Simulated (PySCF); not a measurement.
C₃H₈O, charge +1, doublet, at a GFN2-xTB geometry (a state made from the parent by changing its charge; the spin is typed, not shown lowest); BLYP/3-21G (PySCF).

PySCF was given this input:
```python
from pyscf import gto, scf, dft

mol = gto.M(
    atom='''
C    -1.116861    0.914490   -0.182673
C    -0.006005   -0.105539   -0.230221
C     1.421784    0.380144    0.025257
O    -0.230049   -1.293251    0.385200
H    -0.857331    1.808543   -0.743132
H    -1.302693    1.200901    0.858247
H    -2.061505    0.522876   -0.565910
H     0.102490   -0.343248   -1.335715
H     1.487976    0.654811    1.083730
H     2.153720   -0.414391   -0.123320
H     1.671464    1.234952   -0.595177
H    -1.147241   -1.453003    0.665500
''',
    basis='3-21g',
    charge=1,
    spin=1,
    verbose=5,
)

mf = dft.UKS(mol)
mf.xc = 'blyp'
mf.grids.atom_grid = (150, 974)
mf.kernel()
```

Problem. Predict the main parts of the log of this PySCF run.

Solution. 
```
PySCF version 2.14.0

[INPUT] verbose = 5
[INPUT] max_memory = 4000
[INPUT] num. atoms = 12
[INPUT] num. electrons = 33
[INPUT] charge = 1
[INPUT] spin (= nelec alpha-beta = 2S) = 1
[INPUT] symmetry False subgroup None
[INPUT] Mole.unit = angstrom
[INPUT] Symbol           X                Y                Z      unit          X                Y                Z       unit  Magmom
[...]
[INPUT] ---------------- BASIS SET ----------------
[INPUT] l, kappa, [nprim/nctr], expnt,             c_1 c_2 ...
[INPUT] O
[...]
                                48.4308           0.3515
                                10.4206           0.707658
[...]
                                1.5762            1.22156
[...]
                                1.5762            0.853955
[...]
[INPUT] H
[...]
                                0.824547          0.904691
[...]
[INPUT] C
[...]
                                25.9109           0.358794
                                5.53335           0.700713
[...]
                                0.770545          1.21584
[...]
                                0.770545          0.860619
[...]
nuclear repulsion = 135.322874935736
number of shells = 36
number of NR pGTOs = 84
number of NR cGTOs = 52
basis = 3-21g
ecp = {}

******** <class 'pyscf.dft.uks.UKS'> ********
method = UKS
initial guess = minao
damping factor = 0
level_shift factor = 0
DIIS = <class 'pyscf.scf.diis.CDIIS'>
diis_start_cycle = 1
diis_space = 8
diis_damp = 0
SCF conv_tol = 1e-09
SCF conv_tol_grad = None
SCF max_cycles = 50
direct_scf = True
direct_scf_tol = 1e-13
number electrons alpha = 17  beta = 16
XC library pyscf.dft.libxc version 7.1.2
    S. Lehtola, C. Steigemann, M. J. T. Oliveira, and M. A. L. Marques,  SoftwareX 7, 1–5 (2018)
XC functionals = blyp
    A. D. Becke,  Phys. Rev. A 38, 3098 (1988)
    C. Lee, W. Yang, and R. G. Parr,  Phys. Rev. B 37, 785 (1988)
    B. Miehlich, A. Savin, H. Stoll, and H. Preuss,  Chem. Phys. Lett. 157, 200 (1989)
radial grids:
    Treutler-Ahlrichs [JCP 102, 346 (1995); DOI:10.1063/1.469408] (M4) radial grids

becke partition: Becke, JCP 88, 2547 (1988); DOI:10.1063/1.454033
pruning grids: <function nwchem_prune>
grids dens level: 3
symmetrized grids: False
atomic radii adjust function: <function treutler_atomic_radii_adjust>
User specified grid scheme (150, 974)
small_rho_cutoff = 0
Set gradient conv threshold to 3.16228e-05
atom C rad-grids = 150, ang-grids = [ 50  50  50  50  50  50  50  50  50  50  50  50  50  50  50  50  50  50
  50  50  50  50  50  50  50  50  50  50  50  50  50  50  50  50  50  50
  50  50  50  50  50  50  50  50  50  86  86  86  86  86  86  86  86  86
  86  86  86  86  86  86  86  86  86  86 770 770 770 770 770 770 770 770
 770 770 770 770 770 974 974 974 974 974 974 974 974 974 974 974 974 974
 974 974 974 974 974 974 974 974 974 974 974 974 974 974 974 974 974 974
 974 974 974 974 974 974 974 974 770 770 770 770 770 770 770 770 770 770
 770 770 770 770 770 770 770 770 770 770 770 770 770 770 770 770 770 770
 770 770 770 770 770 770]
atom O rad-grids = 150, ang-grids = [ 50  50  50  50  50  50  50  50  50  50  50  50  50  50  50  50  50  50
  50  50  50  50  50  50  50  50  50  50  50  50  50  50  50  50  50  50
  50  50  50  50  50  50  50  50  50  50  86  86  86  86  86  86  86  86
  86  86  86  86  86  86  86  86  86  86  86 770 770 770 770 770 770 770
 770 770 770 770 770 770 974 974 974 974 974 974 974 974 974 974 974 974
 974 974 974 974 974 974 974 974 974 974 974 974 974 974 974 974 974 974
 974 974 974 974 974 974 974 974 974 770 770 770 770 770 770 770 770 770
 770 770 770 770 770 770 770 770 770 770 770 770 770 770 770 770 770 770
 770 770 770 770 770 770]
atom H rad-grids = 150, ang-grids = [ 50  50  50  50  50  50  50  50  50  50  50  50  50  50  50  50  50  50
  50  50  50  50  50  50  50  50  50  50  50  50  50  50  50  50  50  50
  50  50  50  50  50  50  50  50  50  50  86  86  86  86  86  86  86  86
  86  86  86 770 770 770 770 770 770 770 770 770 770 770 770 770 770 974
 974 974 974 974 974 974 974 974 974 974 974 974 974 974 974 974 974 974
 974 974 974 974 974 974 974 974 974 974 974 974 974 974 974 974 974 974
 974 974 974 974 770 770 770 770 770 770 770 770 770 770 770 770 770 770
 770 770 770 770 770 770 770 770 770 770 770 770 770 770 770 770 770 770
 770 770 770 770 770 770]
tot_boxes 2912, boxes in each direction [14 12 11]
Padding 0 grids
tot grids = 977280
nelec by numeric integration = [16.9680624 16.9680624]
E1 = -525.8402089703304  E2 = 197.26146612554155  Ecoul = 224.66794425295564  Exc = -27.406478127414083
init E= -193.255867909052
cond(S) = 357.208706993921

  alpha mo_energy =
[-18.89351111  -9.95020088  -9.9498476   -9.94236962  -1.05991727
  -0.78466397  -0.71536681  -0.63318674  -0.54161478  -0.50323161
  -0.48512844  -0.43288469  -0.42477233  -0.41158719  -0.40523348
  -0.38312777  -0.30496433   0.02038404   0.0556123    0.07739654
   0.08126326   0.09961476   0.1118372    0.12208074   0.12359418
   0.14172104   0.17544938   0.2088229    0.53224365   0.60779644
   0.62281395   0.63288503   0.64436953   0.69513251   0.71249105
   0.7531573    0.83908218   0.87695616   0.91073258   0.93148423
   0.94274392   0.95049943   0.98032429   1.0032177    1.01659894
   1.35632588   1.41878782   1.49076851   1.68800958   1.78943396
   2.05225198   2.91245908]
  beta  mo_energy =
[-18.89351111  -9.95020088  -9.9498476   -9.94236962  -1.05991727
  -0.78466397  -0.71536681  -0.63318674  -0.54161478  -0.50323161
  -0.48512844  -0.43288469  -0.42477233  -0.41158719  -0.40523348
  -0.38312777  -0.30496433   0.02038404   0.0556123    0.07739654
   0.08126326   0.09961476   0.1118372    0.12208074   0.12359418
   0.14172104   0.17544938   0.2088229    0.53224365   0.60779644
   0.62281395   0.63288503   0.64436953   0.69513251   0.71249105
   0.7531573    0.83908218   0.87695616   0.91073258   0.93148423
   0.94274392   0.95049943   0.98032429   1.0032177    1.01659894
[...]
 -5.64465910e-01 -5.59552026e-01 -5.43370732e-01 -5.28145857e-01
 -4.96228745e-01 -1.75662949e-01 -1.34710259e-01 -8.25567917e-02
 -7.39723703e-02 -4.87608977e-02 -4.18054304e-02 -2.54654680e-02
 -2.13915692e-02 -1.65917644e-02  3.83243622e-03  4.03166854e-02
  3.89005936e-01  4.21933474e-01  4.59877611e-01  4.76295693e-01
  4.94614881e-01  5.18295585e-01  5.38358126e-01  5.70380161e-01
  6.76613539e-01  7.11383428e-01  7.42328387e-01  7.78831601e-01
  7.95326480e-01  8.12365278e-01  8.38496083e-01  8.42220504e-01
  8.70041121e-01  1.17659027e+00  1.27181475e+00  1.33818839e+00
  1.51935410e+00  1.64780524e+00  1.87244742e+00  2.72074383e+00]
  beta  mo_energy =
[-1.90151386e+01 -1.01888458e+01 -1.00745173e+01 -1.00736094e+01
 -1.24564301e+00 -9.46371636e-01 -8.54663778e-01 -7.99226564e-01
 -7.08949550e-01 -6.52743444e-01 -6.27711894e-01 -5.69108862e-01
 -5.57141415e-01 -5.40532788e-01 -5.38737699e-01 -5.21567568e-01
 -4.55859142e-01 -1.71003307e-01 -1.16859888e-01 -7.80543962e-02
 -6.68906444e-02 -4.43472628e-02 -3.63193158e-02 -2.11243621e-02
 -1.83616840e-02 -1.31935485e-02  8.39559985e-03  4.43379326e-02
  3.91969649e-01  4.24043068e-01  4.64393444e-01  4.79495174e-01
  5.04249766e-01  5.27848777e-01  5.43553378e-01  5.85371141e-01
  6.81793277e-01  7.21933289e-01  7.44536091e-01  7.90287997e-01
  8.02339181e-01  8.15935267e-01  8.41962227e-01  8.59276608e-01
  8.73177835e-01  1.21749731e+00  1.28190809e+00  1.34343591e+00
  1.52922238e+00  1.65059999e+00  1.87974867e+00  2.74511493e+00]
multiplicity <S^2> = 0.75191851  2S+1 = 2.0019176
nelec by numeric integration = [17.00000004 16.00000004]
E1 = -520.2063385235903  E2 = 192.03669047569966  Ecoul = 219.39586845167267  Exc = -27.359177975973008
cycle= 10 E= -192.846773112154  delta_E= -1.53e-08  |g|= 2.88e-05  |ddm|= 0.000223
  alpha mo_energy =
[-1.90254838e+01 -1.01905382e+01 -1.00762100e+01 -1.00742033e+01
 -1.26649387e+00 -9.56585066e-01 -8.58554837e-01 -8.06770419e-01
 -7.29190010e-01 -6.64437062e-01 -6.37121826e-01 -5.76062566e-01
 -5.64465106e-01 -5.59552829e-01 -5.43367734e-01 -5.28142918e-01
 -4.96228436e-01 -1.75659382e-01 -1.34709191e-01 -8.25548354e-02
 -7.39721907e-02 -4.87612842e-02 -4.18046289e-02 -2.54645724e-02
 -2.13897966e-02 -1.65907500e-02  3.83411395e-03  4.03189062e-02
  3.89005907e-01  4.21935525e-01  4.59879997e-01  4.76297571e-01
  4.94615209e-01  5.18296371e-01  5.38360589e-01  5.70380636e-01
  6.76616776e-01  7.11386128e-01  7.42329325e-01  7.78832259e-01
  7.95326211e-01  8.12368727e-01  8.38496320e-01  8.42221056e-01
  8.70044063e-01  1.17659266e+00  1.27181672e+00  1.33818990e+00
  1.51935591e+00  1.64780530e+00  1.87244866e+00  2.72074623e+00]
  beta  mo_energy =
[-1.90151330e+01 -1.01888449e+01 -1.00745100e+01 -1.00736074e+01
 -1.24563871e+00 -9.46370724e-01 -8.54661172e-01 -7.99224420e-01
 -7.08948625e-01 -6.52741064e-01 -6.27709727e-01 -5.69106613e-01
 -5.57141485e-01 -5.40529464e-01 -5.38736145e-01 -5.21564876e-01
 -4.55857262e-01 -1.71001720e-01 -1.16858984e-01 -7.80523166e-02
 -6.68909566e-02 -4.43479419e-02 -3.63184103e-02 -2.11234392e-02
 -1.83593727e-02 -1.31935302e-02  8.39685989e-03  4.43393446e-02
  3.91970535e-01  4.24043086e-01  4.64395700e-01  4.79496858e-01
  5.04251191e-01  5.27849373e-01  5.43554518e-01  5.85372034e-01
  6.81794123e-01  7.21934781e-01  7.44537509e-01  7.90288381e-01
  8.02338793e-01  8.15937407e-01  8.41963231e-01  8.59277000e-01
  8.73180203e-01  1.21749984e+00  1.28191115e+00  1.34343739e+00
  1.52922609e+00  1.65060134e+00  1.87974939e+00  2.74511891e+00]
multiplicity <S^2> = 0.75191918  2S+1 = 2.0019183
nelec by numeric integration = [17.00000004 16.00000004]
E1 = -520.2062175414605  E2 = 192.03656949297113  Ecoul = 219.39573505118778  Exc = -27.35916555821665
cycle= 11 E= -192.846773112753  delta_E= -5.99e-10  |g|= 5.85e-06  |ddm|= 4.67e-05
  alpha mo_energy =
[-1.90254816e+01 -1.01905356e+01 -1.00762146e+01 -1.00742083e+01
 -1.26649168e+00 -9.56584998e-01 -8.58556624e-01 -8.06769812e-01
 -7.29189354e-01 -6.64437501e-01 -6.37121741e-01 -5.76063881e-01
 -5.64466527e-01 -5.59553532e-01 -5.43369350e-01 -5.28143428e-01
 -4.96228039e-01 -1.75657671e-01 -1.34708798e-01 -8.25552981e-02
 -7.39732680e-02 -4.87620665e-02 -4.18055953e-02 -2.54656820e-02
 -2.13909800e-02 -1.65919824e-02  3.83337962e-03  4.03184064e-02
  3.89004110e-01  4.21936013e-01  4.59878907e-01  4.76296338e-01
  4.94613598e-01  5.18296353e-01  5.38359957e-01  5.70380505e-01
  6.76617360e-01  7.11386682e-01  7.42327379e-01  7.78831314e-01
  7.95325151e-01  8.12366806e-01  8.38495300e-01  8.42219891e-01
  8.70042016e-01  1.17659478e+00  1.27181875e+00  1.33818919e+00
  1.51935766e+00  1.64780334e+00  1.87244835e+00  2.72074817e+00]
  beta  mo_energy =
[-1.90151309e+01 -1.01888425e+01 -1.00745144e+01 -1.00736122e+01
 -1.24563676e+00 -9.46370755e-01 -8.54662748e-01 -7.99223789e-01
 -7.08948454e-01 -6.52741717e-01 -6.27710061e-01 -5.69108424e-01
 -5.57143096e-01 -5.40530937e-01 -5.38736755e-01 -5.21564811e-01
 -4.55856452e-01 -1.71000359e-01 -1.16858980e-01 -7.80529450e-02
 -6.68919198e-02 -4.43487522e-02 -3.63194068e-02 -2.11247988e-02
 -1.83605785e-02 -1.31943429e-02  8.39616017e-03  4.43388224e-02
  3.91968901e-01  4.24043335e-01  4.64394666e-01  4.79495649e-01
  5.04249779e-01  5.27849206e-01  5.43553842e-01  5.85371556e-01
  6.81794694e-01  7.21934420e-01  7.44535725e-01  7.90287280e-01
  8.02337639e-01  8.15935513e-01  8.41961429e-01  8.59276363e-01
  8.73178117e-01  1.21750144e+00  1.28191311e+00  1.34343683e+00
  1.52922799e+00  1.65059976e+00  1.87974898e+00  2.74512066e+00]
multiplicity <S^2> = 0.75191921  2S+1 = 2.0019183
nelec by numeric integration = [17.00000004 16.00000004]
E1 = -520.2062057878098  E2 = 192.03655773937874  Ecoul = 219.39572389894022  Exc = -27.359166159561493
Extra cycle  E= -192.846773112695  delta_E= 5.83e-11  |g|= 1.26e-05  |ddm|= 2.19e-05
converged SCF energy = -192.846773112695  <S^2> = 0.75191921  2S+1 = 2.0019183
```
